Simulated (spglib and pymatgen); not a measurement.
A powder of Cs2GdAgCl6 is cubic.

Simulated powder pattern, Cu Kα, λ = 1.54184 Å (kinematic, ideal powder, no thermal factors, no anomalous dispersion; the 18 strongest lines at most, above 1 %, up to 2θ = 90°):

| 2θ (°) | I/Imax (%) |
|---|---|
| 14.06 | 2.3 |
| 16.25 | 4.0 |
| 23.05 | 100 |
| 28.33 | 9.0 |
| 32.83 | 55 |
| 36.84 | 1.8 |
| 40.50 | 47 |
| 47.12 | 38 |
| 53.08 | 21 |
| 55.89 | 3.0 |
| 58.62 | 13 |
| 63.84 | 24 |
| 68.84 | 5.9 |
| 73.67 | 12 |
| 76.04 | 1.2 |
| 78.39 | 16 |
| 83.03 | 6.0 |
| 87.62 | 13 |

**Question.** Index the lines and give the lattice centring and cell parameters.

**Answer.** With 1/d² = (h² + k² + l²)/a², the values of sin²θ stand in the ratios 3 : 4 : 8 : 12 : 16 : 20 : 24 : 32 : 40 : 44 : 48 : 56 : 64 : 72 : 76 : 80 : 88 : 96. Centring F, a = 10.9113 Å, b = 10.9113 Å, c = 10.9113 Å, α = 90.00°, β = 90.00°, γ = 90.00°. Lines: 14.06° (111), 16.25° (200), 23.05° (220), 28.33° (222), 32.83° (400), 36.84° (420), 40.50° (422), 47.12° (440), 53.08° (620), 55.89° (622), 58.62° (444), 63.84° (642), 68.84° (800), 73.67° (822)+(660), 76.04° (662), 78.39° (840), 83.03° (664), 87.62° (844). The structure behind the pattern has space group Fm-3m (No. 225); the lines alone need not fix it.

The structure is the DFT-relaxed one (GGA, GGA+U or r2SCAN) of Materials Project entry mp-1113592. Analysis: spglib and pymatgen, 0.01 Å.
